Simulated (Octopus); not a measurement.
An Octopus 16.4 ground-state input and what it produces.

```
CalculationMode = gs
UnitsOutput = eV_Angstrom
PseudopotentialSet = hgh_lda
XCFunctional = lda_x + lda_c_pw
Radius = 6.5*angstrom
Spacing = 0.2*angstrom
ExtraStates = 1
MaximumIter = 120
%Species
 "H" | species_pseudo | set | standard
%
%Coordinates
 "H" | 0.0000*angstrom | 0.0000*angstrom | 0.3886*angstrom
 "H" | 0.0000*angstrom | 0.0000*angstrom | -0.3886*angstrom
%
```

Standard output (machine lines, clocks, some sections and iterations left out):

```
Running octopus

Version                : 16.4
Configuration options  :  openmp mpi libxc_fxc libxc_kxc
Optional libraries     : libvdwxc metis scalapack

************************** Calculation Mode **************************
Input: [CalculationMode = gs]
**********************************************************************

Input: [SpinComponents = unpolarized]

******************************* Space ********************************
Octopus will run in 3 dimension(s).
Octopus will treat the system as periodic in 0 dimension(s).
**********************************************************************

Input: [AllElectronType = no]
Input: [PseudopotentialSet = hgh_lda]
Reading Coordinates from Coordinates block

****************************** Species *******************************
  Species 'H'
    type             : pseudopotential
    file             : 'H.psf'
    file format      : PSF
    valence charge   : 1.0
    atomic number    :   1
    form on file     : semilocal
    orbital origin   : calculated
    lmax             : 0
    llocal           : 0
    projectors per l : 1
    total projectors : 0
    application form : local
    orbitals         : 16
    bound orbitals   :  1

**********************************************************************

Input: [CurvMethod = curv_affine]
Input: [DerivativesStencil = stencil_star]
Input: [SmearingFunction = semiconducting]
Input: [SymmetrizeDensity = no]

******************************* States *******************************
Total electronic charge  =        2.000
Number of states         =        2
States block-size        =        2
**********************************************************************

******************************** Grid ********************************
Simulation Box:
  Type = minimum
  Radius  [A] =   6.500
Main mesh:
  Spacing [A] = ( 0.200, 0.200, 0.200)    volume/point [A^3] =      0.00800
  # inner mesh =     156797
  # total mesh =     210165
  Grid Cutoff [eV] =   940.075316    Grid Cutoff [Ry] =    69.094267
**********************************************************************

Input: [StatesPack = yes]
Input: [StatesOrthogonalization = cholesky_serial]

**************************** Theory Level ****************************
Input: [TheoryLevel = kohn_sham]

Exchange-correlation:
  Exchange
    Slater exchange (LDA)
    [1] P. A. M. Dirac.,  Math. Proc. Cambridge Philos. Soc. 26, 376 (1930)
    [2] F. Bloch.,  Z. Phys. 57, 545 (1929)
  Correlation
    Perdew & Wang (LDA)
    [1] J. P. Perdew and Y. Wang.,  Phys. Rev. B 45, 13244 (1992)

**********************************************************************

****************************** Hartree *******************************
Input: [DressedOrbitals = no]
The chosen Poisson solver is 'interpolating scaling functions'
**********************************************************************

Input: [FilterPotentials = filter_TS]
Info: Pseudopotential for H
  Radii for localized parts:
    local part     =  1.1 A
    non-local part =  0.0 A
    orbitals       =  4.6 A

Input: [RelativisticCorrection = non_relativistic]
Input: [DFTULevel = dft_u_none]
Input: [MagneticConstrain = 0]

Info: Generating external potential
Input: [InteractionTiming = timing_exact]
Info: Could not find 'restart/gs' directory for restart.
Info: No restart information will be read.

**************************** Eigensolver *****************************
Input: [Eigensolver = cg]
Input: [Preconditioner = pre_filter]
Input: [PreconditionerFilterFactor = 0.5000]
Input: [SubspaceDiagonalization = standard]
**********************************************************************

Input: [MixField = potential] (what to mix during SCF cycles)
Input: [MixingScheme = broyden]
Info: Mixing uses    4 steps and restarts after   20 steps.
Input: [LCAOStart = lcao_states]
Input: [LCAOScaleFactor = 1.000]
Input: [LCAOMaximumOrbitalRadius = 10.58 A]
Info: Unnormalized total charge =      1.999886
Info: Renormalized total charge =      2.000000
Info: Setting up Hamiltonian.
Info: Performing initial LCAO calculation with      2 orbitals.
Info: Getting Hamiltonian matrix elements.

Eigenvalues [eV]
 #st  Spin   Eigenvalue      Occupation
   1   --   -12.010349       2.000000
   2   --     2.271660       0.000000
Info: Ground-state restart information will be written to 'restart/gs'.
Info: SCF using real wavefunctions.
Info: Starting SCF iteration.

*********************** SCF CYCLE ITER #    1 ************************
 etot  = -3.81041122E+01 abs_ev   =  2.50E+00 rel_ev   =  9.41E-02
 ediff =        1.40E+00 abs_dens =  7.30E-01 rel_dens =  3.65E-01
Matrix vector products: 14
Converged eigenvectors: 0

#  State  Eigenvalue [eV]  Occupation    Error
      1      -13.258329    2.000000   ( 8.6E-02)
      2       -0.402329    0.000000   ( 1.5E-01)

**********************************************************************

*********************** SCF CYCLE ITER #    2 ************************
 etot  = -3.63497241E+01 abs_ev   =  2.11E+00 rel_ev   =  8.67E-02
 ediff =        6.45E-02 abs_dens =  4.50E-02 rel_dens =  2.25E-02
Matrix vector products: 29
Converged eigenvectors: 0

#  State  Eigenvalue [eV]  Occupation    Error
      1      -12.200938    2.000000   ( 1.2E-02)
      2       -0.442113    0.000000   ( 3.0E-02)

**********************************************************************

*********************** SCF CYCLE ITER #    3 ************************
 etot  = -3.27514627E+01 abs_ev   =  2.96E+00 rel_ev   =  1.38E-01
 ediff =        1.32E-01 abs_dens =  6.58E-02 rel_dens =  3.29E-02
Matrix vector products: 31
Converged eigenvectors: 0

#  State  Eigenvalue [eV]  Occupation    Error
      1      -10.719382    2.000000   ( 9.3E-03)
      2        0.043386    0.000000   ( 1.3E-02)

**********************************************************************

*********************** SCF CYCLE ITER #    4 ************************
 etot  = -3.10200422E+01 abs_ev   =  1.25E+00 rel_ev   =  6.18E-02
 ediff =        6.36E-02 abs_dens =  4.68E-02 rel_dens =  2.34E-02
Matrix vector products: 33
Converged eigenvectors: 0

#  State  Eigenvalue [eV]  Occupation    Error
      1      -10.095549    2.000000   ( 4.9E-03)
      2        0.248957    0.000000   ( 5.6E-03)

**********************************************************************

*********************** SCF CYCLE ITER #    5 ************************
 etot  = -3.11267183E+01 abs_ev   =  1.27E-01 rel_ev   =  6.27E-03
 ediff =        3.92E-03 abs_dens =  2.96E-03 rel_dens =  1.48E-03
Matrix vector products: 23
Converged eigenvectors: 0

#  State  Eigenvalue [eV]  Occupation    Error
      1      -10.159265    2.000000   ( 6.9E-04)
      2        0.234923    0.000000   ( 7.5E-04)

**********************************************************************

*********************** SCF CYCLE ITER #    6 ************************
 etot  = -3.09263682E+01 abs_ev   =  1.50E-01 rel_ev   =  7.42E-03
 ediff =        7.36E-03 abs_dens =  5.13E-03 rel_dens =  2.56E-03
Matrix vector products: 31
Converged eigenvectors: 0

#  State  Eigenvalue [eV]  Occupation    Error
      1      -10.084480    2.000000   ( 7.4E-04)
      2        0.260275    0.000000   ( 4.7E-04)

**********************************************************************

*********************** SCF CYCLE ITER #    7 ************************
 etot  = -3.09254948E+01 abs_ev   =  5.94E-03 rel_ev   =  2.95E-04
 ediff =        3.21E-05 abs_dens =  5.89E-04 rel_dens =  2.95E-04
Matrix vector products: 19
Converged eigenvectors: 0

#  State  Eigenvalue [eV]  Occupation    Error
      1      -10.087451    2.000000   ( 3.0E-04)
      2        0.257842    0.000000   ( 7.8E-05)

**********************************************************************

*********************** SCF CYCLE ITER #    8 ************************
 etot  = -3.09270236E+01 abs_ev   =  2.24E-03 rel_ev   =  1.11E-04
 ediff =        5.62E-05 abs_dens =  7.17E-05 rel_dens =  3.58E-05
Matrix vector products: 23
Converged eigenvectors: 0

#  State  Eigenvalue [eV]  Occupation    Error
      1      -10.088573    2.000000   ( 2.3E-04)
      2        0.257091    0.000000   ( 1.5E-05)

**********************************************************************

*********************** SCF CYCLE ITER #    9 ************************
 etot  = -3.09430105E+01 abs_ev   =  1.29E-02 rel_ev   =  6.41E-04
 ediff =        5.88E-04 abs_dens =  3.27E-04 rel_dens =  1.64E-04
Matrix vector products: 10
Converged eigenvectors: 0

#  State  Eigenvalue [eV]  Occupation    Error
      1      -10.095039    2.000000   ( 2.2E-04)
      2        0.253620    0.000000   ( 2.6E-05)

**********************************************************************

*********************** SCF CYCLE ITER #   10 ************************
 etot  = -3.09424468E+01 abs_ev   =  9.75E-05 rel_ev   =  4.83E-06
 ediff =        2.07E-05 abs_dens =  8.13E-05 rel_dens =  4.07E-05
Matrix vector products: 12
Converged eigenvectors: 0

#  State  Eigenvalue [eV]  Occupation    Error
      1      -10.094990    2.000000   ( 1.9E-04)
      2        0.250804    0.000000   ( 4.6E-05)

**********************************************************************

*********************** SCF CYCLE ITER #   11 ************************
 etot  = -3.09378537E+01 abs_ev   =  3.41E-03 rel_ev   =  1.69E-04
 ediff =        1.69E-04 abs_dens =  1.20E-04 rel_dens =  5.98E-05
Matrix vector products: 21
Converged eigenvectors: 0

#  State  Eigenvalue [eV]  Occupation    Error
      1      -10.093285    2.000000   ( 1.6E-04)
      2        0.251802    0.000000   ( 9.2E-06)

**********************************************************************

*********************** SCF CYCLE ITER #   12 ************************
 etot  = -3.09409515E+01 abs_ev   =  2.30E-03 rel_ev   =  1.14E-04
 ediff =        1.14E-04 abs_dens =  7.94E-05 rel_dens =  3.97E-05
Matrix vector products: 18
Converged eigenvectors: 0

#  State  Eigenvalue [eV]  Occupation    Error
      1      -10.094435    2.000000   ( 1.4E-04)
      2        0.252074    0.000000   ( 3.6E-05)

**********************************************************************

*********************** SCF CYCLE ITER #   13 ************************
 etot  = -3.09397463E+01 abs_ev   =  9.58E-04 rel_ev   =  4.74E-05
 ediff =        4.43E-05 abs_dens =  2.61E-05 rel_dens =  1.31E-05
Matrix vector products: 37
Converged eigenvectors: 0

#  State  Eigenvalue [eV]  Occupation    Error
      1      -10.093956    2.000000   ( 6.6E-06)
      2        0.252332    0.000000   ( 5.2E-06)

**********************************************************************

*********************** SCF CYCLE ITER #   14 ************************
 etot  = -3.09403559E+01 abs_ev   =  4.61E-04 rel_ev   =  2.28E-05
 ediff =        2.24E-05 abs_dens =  1.48E-05 rel_dens =  7.42E-06
Matrix vector products: 33
Converged eigenvectors: 0

#  State  Eigenvalue [eV]  Occupation    Error
      1      -10.094186    2.000000   ( 4.9E-06)
      2        0.252222    0.000000   ( 1.9E-06)

**********************************************************************

*********************** SCF CYCLE ITER #   15 ************************
 etot  = -3.09403742E+01 abs_ev   =  5.23E-06 rel_ev   =  2.59E-07
 ediff =        6.73E-07 abs_dens =  2.34E-06 rel_dens =  1.17E-06
Matrix vector products: 24
Converged eigenvectors: 0

#  State  Eigenvalue [eV]  Occupation    Error
      1      -10.094184    2.000000   ( 3.4E-06)
      2        0.252222    0.000000   ( 3.7E-07)

**********************************************************************

*********************** SCF CYCLE ITER #   16 ************************
 etot  = -3.09403687E+01 abs_ev   =  4.96E-06 rel_ev   =  2.45E-07
 ediff =        2.04E-07 abs_dens =  1.68E-07 rel_dens =  8.41E-08
Matrix vector products: 45
Converged eigenvectors: 0

#  State  Eigenvalue [eV]  Occupation    Error
      1      -10.094181    2.000000   ( 2.8E-07)
      2        0.252225    0.000000   ( 8.8E-08)

**********************************************************************

*********************** SCF CYCLE ITER #   17 ************************
 etot  = -3.09403824E+01 abs_ev   =  1.01E-05 rel_ev   =  5.02E-07
 ediff =        5.04E-07 abs_dens =  3.59E-07 rel_dens =  1.79E-07
Matrix vector products: 19
Converged eigenvectors: 0

#  State  Eigenvalue [eV]  Occupation    Error
      1      -10.094186    2.000000   ( 2.4E-07)
      2        0.252225    0.000000   ( 8.4E-08)

**********************************************************************

Info: SCF converged in   17 iterations

Info: Number of matrix-vector products:        422

Octopus emitted 3 warnings.

** Warning:
**   The XCFunctional that you selected does not match the one used to generate the pseudopotentials.

** Warning:
**   Unable to read wavefunctions. Starting from scratch!

** Warning:
**   Some of the states are not fully converged!
```

Empty levels at positive energy are states of the finite box. Totals on a real-space grid carry a discretisation error, and compare only at equal spacing and potentials.
